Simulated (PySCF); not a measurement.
SnHF₂Br, SMILES [F][SnH]([F])[Br]. Heavy atoms are numbered as in [SnH:1]([F:2])([F:3])[Br:4]. Hydrogens are named by the atom that carries them.

The structure is a stationary point at B3LYP-D3(BJ)/def2-SVP. The structure was generated by enumeration; whether it is a known compound was not checked. The def2 effective core potentials stand for the cores of Sn; spin–orbit coupling is left out.

Computed with PBE/def2-TZVP (PySCF).

ESP charges are fitted to the potential on shells at 1.4 to 2.0 van der Waals radii. Atomic charges (e), one atom of each kind:

```json
[
 {"atom": "Sn1 (SnH)", "ESP fit": "0.53", "Löwdin": "?", "Mulliken": "1.10"},
 {"atom": "F2", "ESP fit": "-0.25", "Löwdin": "?", "Mulliken": "-0.42"},
 {"atom": "Br4", "ESP fit": "-0.09", "Löwdin": "?", "Mulliken": "-0.27"},
 {"atom": "H on Sn1", "ESP fit": "0.05", "Löwdin": "?", "Mulliken": "0.00"}
]
```

### Question
What belongs in the gaps? (An estimate is asked for; the answer gives what the named calculation found.)

### Answer

- Sn1 (SnH), Löwdin: 0.38
- F2, Löwdin: -0.22
- Br4, Löwdin: 0.10
- H on Sn1, Löwdin: -0.03
